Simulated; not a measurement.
# Worked example: self-consistent single point of NiK₂O₁₂N₆Sr (P1, 22 atoms in the cell) in the unnamed code

Level of theory: LDA (PW92), default PAW files made with PBE (plane waves; the unnamed code).

Input as run:

Input for the unnamed code:
```yaml
# K2SrNi(NO2)6
crystal:
  lattice:
    - [0.000000, 5.253150, 5.253150]
    - [5.253150, 0.000000, 5.253150]
    - [5.253150, 5.253150, 0.000000]
  atoms:
    - { symbol: Ni, position_ang: [-0.040192, 0.008909, 0.043880], spin: 2.0 }
    - { symbol: K, position_ang: [2.605830, 2.607590, 2.566222] }
    - { symbol: K, position_ang: [7.863220, 7.884589, 7.871730] }
    - { symbol: O, position_ang: [5.230908, 6.307851, 2.733986] }
    - { symbol: O, position_ang: [5.268074, 4.275281, 2.760867] }
    - { symbol: O, position_ang: [5.282704, 4.196479, 7.719283] }
    - { symbol: O, position_ang: [5.233572, 6.284223, 7.782206] }
    - { symbol: O, position_ang: [2.694341, 5.264008, 6.313693] }
    - { symbol: O, position_ang: [2.725634, 5.245118, 4.158341] }
    - { symbol: O, position_ang: [7.830598, 5.289712, 4.210936] }
    - { symbol: O, position_ang: [7.834364, 5.256549, 6.326516] }
    - { symbol: O, position_ang: [6.284532, 2.690201, 5.239923] }
    - { symbol: O, position_ang: [4.167460, 2.723732, 5.185925] }
    - { symbol: O, position_ang: [4.210048, 7.776406, 5.201779] }
    - { symbol: O, position_ang: [6.285578, 7.786219, 5.330587] }
    - { symbol: N, position_ang: [5.229311, 5.256333, 2.029849] }
    - { symbol: N, position_ang: [5.293636, 5.282358, 8.415541] }
    - { symbol: N, position_ang: [2.099542, 5.212039, 5.248816] }
    - { symbol: N, position_ang: [8.498346, 5.246352, 5.333838] }
    - { symbol: N, position_ang: [5.193742, 2.125146, 5.288052] }
    - { symbol: N, position_ang: [5.242076, 8.386964, 5.273275] }
    - { symbol: Sr, position_ang: [5.282830, 5.210111, 5.280923] }
basis:
  ecutwfc: 420.0
kpoints:
  mp_grid: { grid: [3, 3, 3] }
hamiltonian:
  xc: lda
  pseudopotentials: { kind: paw }
magnetization:
  spin_polarized: true
scf:
  occupations: { method: cold, width: 0.2 }
output:
  forces: true
  eigenvalues: true
  stress: true
```

Log, with long lists cut:

```
WARN dft: RAYON_NUM_THREADS=1 ignored (pool sized by the plan → 1); use --threads N
Pseudopotentials: kind: paw
Pseudopotential: Ni, paw, valence charge 18
Pseudopotential: K, paw, valence charge 9
Pseudopotential: O, paw, valence charge 6
Pseudopotential: N, paw, valence charge 5
Pseudopotential: Sr, paw, valence charge 10
Crystal: 22 atoms, lattice volume = 289.927 Å³
Basis set: ecut = 420 eV, 5769 PW (Γ)
Bands: 97, of which v1, the nominal top of the filled ones, is band 74 counted from 1 (73 counted from 0)
Symmetry: 1 space group operations
Space group: P1 (ITA 1), of the structure as read, at distance tolerance 6.6e-5 Å
Magnetic group: BNS 1.1 (UNI 1), of the structure as read, at distance tolerance 6.6e-5 Å
k-points: 14 of 27 (time reversal used)
PAW frozen core: Ni, regenerated for the run's functional, and the local potential with it
PAW frozen core: K, regenerated for the run's functional, and the local potential with it
PAW frozen core: O, regenerated for the run's functional, and the local potential with it
PAW frozen core: N, regenerated for the run's functional, and the local potential with it
PAW frozen core: Sr, regenerated for the run's functional, and the local potential with it
Initial density: superposition of atomic densities (chi_scale 0.1, normalization cell, long waves kept (reshape's long-wave potential 0.02 eV rms))
Starting moments: Σ|m| = 2 μB on 1 of 22 sites
Initial wavefunctions: pseudopotential atomic-orbital guess
Eigensolver: davidson
Functional: x = slater, c = lda
SCF iter   1: F=—  HF=-21116.427946 eV  |F-HF|=—  |Δ(HF+E_count)|=         —  Δρ=1.33e-1 (↑4.80e-2 ↓1.33e-1)  dr2=8.07e1  dr2_m=7.49e0  M=0.076 μB ∫|m|=0.112 μB  β_m=0.30  ethr=3.10e-3  ⟨swp⟩=8.5  Hψ=13355  notcnv=0
Mixer restart at iter 1: flushing history
all-band conjugate gradients solve this SCF's bands
preconditioner: auto → Kerker (q_TF=auto, 2.439 Å⁻¹)
spin=Collinear: Kerker preconditioning applied to the charge; magnetization (m = ρ↑ − ρ↓) channel mixes plain (no charge-response kernel on spin).
SCF iter   2: F=—  HF=-21111.140896 eV  |F-HF|=—  |Δ(HF+E_count)|=    5.29e0  Δρ=3.69e-2 (↑3.52e-2 ↓3.69e-2)  dr2=1.53e1  dr2_m=2.96e-1  M=1.949 μB ∫|m|=1.976 μB  β_m=0.33  ethr=3.10e-3  ⟨swp⟩=3.0  Hψ=6216  notcnv=0  defer=448
   [... lines left out ...]
SCF iter  20: F=—  HF=-21104.406914 eV  |F-HF|=—  |Δ(HF+E_count)|=   1.12e-5  S|Δr|=   3.20e-8  Δρ=1.52e-5 (↑1.52e-5 ↓7.55e-6)  dr2=1.24e-6  dr2_m=1.50e-7  M=2.000 μB ∫|m|=2.157 μB  β_m=0.51  ethr=1.81e-11  ⟨swp⟩=4.0  Hψ=6958  notcnv=0
SCF iter  21: F=—  HF=-21104.406914 eV  |F-HF|=—  |Δ(HF+E_count)|=   2.06e-7  S|Δr|=   5.57e-9  Δρ=9.26e-6 (↑2.10e-6 ↓9.26e-6)  dr2=2.11e-7  dr2_m=6.70e-8  M=2.000 μB ∫|m|=2.157 μB  β_m=0.61  ethr=1.81e-11  ⟨swp⟩=3.0  Hψ=5456  notcnv=0
SCF iter  22: F=—  HF=-21104.406914 eV  |F-HF|=—  |Δ(HF+E_count)|=   1.87e-8  S|Δr|=   1.36e-9  Δρ=5.04e-6 (↑1.92e-6 ↓5.04e-6)  dr2=1.12e-7  dr2_m=8.74e-9  M=2.000 μB ∫|m|=2.157 μB  β_m=0.62  ethr=1.81e-11  ⟨swp⟩=5.6  Hψ=8572  notcnv=0
SCF iter  23: F=-21104.406914 eV  HF=-21104.406914 eV  |F-HF|=1.28e-8  |Δ(HF+E_count)|=   1.21e-8  S|Δr|=  5.27e-10  Δρ=1.13e-6 (↑1.13e-6 ↓1.12e-6)  dr2=1.48e-8  dr2_m=1.09e-10  M=2.000 μB ∫|m|=2.157 μB  ethr=1.81e-11  ⟨swp⟩=3.8  Hψ=7178  notcnv=0
SCF 1 converged in 23 iterations: F = -21104.406914 eV  dr2 = 1.48e-8
Stability not checked (fill_not_monotonic)
SCF converged after 23 iterations
Magnetization: 2.0000 μB (75.0000 up, 73.0000 down)
Absolute magnetization: 2.1655 μB (∫|ρ↑−ρ↓|, with the PAW one-centre terms)
Spin contamination: 0.0151 ħ² per cell (⟨S²⟩ above its minimum at these occupations)
Per-site moments (μB) at R_I (Å): [(1.2961177798089463, 0.8118696721333811), (4.589570334932769e-5, 1.2387314236105091), (6.397466247489347e-5, 1.2344739597259669), (0.007216570814086799, 0.5220205948385318), (0.007767247945946118, [...]
Free energy (F): -21104.406914 eV
F+E_penalty+E_count: -21104.406914 eV  (lagrangian_ev)
Harris-Foulkes:  -21104.406914 eV  (|F-HF|=1.28e-8)
Internal energy: -21104.406914 eV  (E = F + TS)
E sigma→0 (E₀):  -21104.406914 eV
Fermi energy:    5.698743 eV
Smearing:        width narrowed from 0.2000 eV (input) to 0.1140 eV after iteration 17, whose occupations did not sum to the number of electrons (Fermi level …
Step filling:    the computed levels leave a gap of 0.8646 eV = 7.6 smearing widths
--- Per-component energies (eV) ---
  E_band       = -1395.912643
  E_kinetic    = 3889.578117
  E_local      = -14934.162949  (includes V_loc(G=0)·N_el)
  E_nonlocal   = 1768.162515
  E_hartree    = 5605.178014
  E_xc         = -1723.902482
  E_vxc        = -2140.356719  (∫ρ·V_xc dr)
  E_paw        = -8118.151020  (= ΣΔE_a)
  E_vpaw       = -1189.518763  (= ΣTr[D̂ρ^β])
  E_aug_tail   = 0.030915  (compensation charges beyond the density's cutoff)
  E_ewald      = -7594.026603
  E_core_change = 2.886578  (= ΣΔE_core)
  E_smearing   = 0.000000  (= −TS)
  E_closure    = 0.000000  (closes the sum)
  E_count      = -0.000000  (occupations off the electron count; not in F)
   [... lines left out ...]
  max |Σ_I F_I| component: 8.48e-5 eV/Å
--- Stress (GPa, compression-positive) ---
        0.017752      -0.297716      -0.382724
       -0.297716       0.915924      -1.916000
       -0.382723      -1.916000      -5.090321
  P = ⅓ Tr σ = -1.3855 GPa (-13.855 kbar)
  The stress holds the Pulay correction. Without it, at fixed plane waves, as pw.x and ABINIT print it: P = -2.3249 GPa
--- Band table (eV; the first three rows and the last of 28) ---
  k-point 0 ↑: bands = ["-98.6006", "-59.4576", "-59.4046", "-59.3295", "-28.7174", "-24.2858", "-24.2816", "-21.5666", "-21.5346", "-21.2153", "-21.0179", "-20.8488", "-20.7447", "-16.9595", "-16.8497", "-16.3492", "-15.9419", "-15.7583", [...]
  k-point 1 ↑: bands = ["-98.6005", "-59.4575", "-59.4046", "-59.3295", "-28.7173", "-24.2849", "-24.2821", "-21.5673", "-21.5316", "-21.2159", "-21.0211", "-20.8440", "-20.7516", "-16.9572", "-16.8490", "-16.3468", "-15.9407", "-15.7552", [...]
  k-point 2 ↑: bands = ["-98.6005", "-59.4575", "-59.4046", "-59.3295", "-28.7173", "-24.2849", "-24.2820", "-21.5667", "-21.5324", "-21.2169", "-21.0176", "-20.8513", "-20.7470", "-16.9567", "-16.8488", "-16.3474", "-15.9390", "-15.7563", [...]
  k-point 13 ↓: bands = ["-96.9729", "-57.8611", "-57.8352", "-57.7825", "-28.7111", "-24.2844", "-24.2822", "-21.5106", "-21.4748", "-21.1709", "-20.9767", "-20.8031", "-20.7017", "-16.9054", "-16.7950", "-16.3010", "-15.8969", "-15.7137", [...]
```

The run converged in 23 iterations.

The starting cell comes from a database of published, mostly measured structures (it also holds non-ambient and calculated ones), without a prior relaxation at this level. Its atoms were displaced at random from the sites of space group no. 202. With one magnetic atom in the cell only a parallel order is possible. Forces in this geometry exceed 1 eV/Å. The unnamed code's pressure includes its estimate of the finite-basis (Pulay) stress. Without the estimate this run gives -2.32 GPa.

Cost on one core of a shared machine: roughly 3 min.
